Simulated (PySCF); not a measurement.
Gas-phase reaction: 2 AlCH₃ + CH₄ = 2 AlH₃ + C₃H₄ (allene)

Energies from PySCF (xtb for GFN2), thermal terms from the rigid-rotor harmonic-oscillator model, ideal gas at 1 bar. † marks an energy on the PBE0/def2-TZVP geometry and frequencies; other levels use their own. MP2 freezes the core. All species are closed-shell singlets. AlCH₃, AlH₃: computed as isolated molecules; such fragments, hydroxides, amides, oligomers or adducts are transient or little studied in the gas. MP2 isn't extrapolated to the basis-set limit.

GFN2-xTB gives ΔH°(298 K) = -293 kJ.

What do MP2/def2-SVP†, LDA/def2-TZVP†, r2SCAN/def2-TZVP† give?

MP2/def2-SVP†: 150 kJ; LDA/def2-TZVP†: 180 kJ; r2SCAN/def2-TZVP†: 137 kJ. For scale, ΔH°(298 K) is -293 kJ at this level, 163 kJ at ωB97M-V/def2-TZVP†, and runs from -293 to 191 kJ over the 20 levels computed († marks an energy on the PBE0/def2-TZVP geometry).
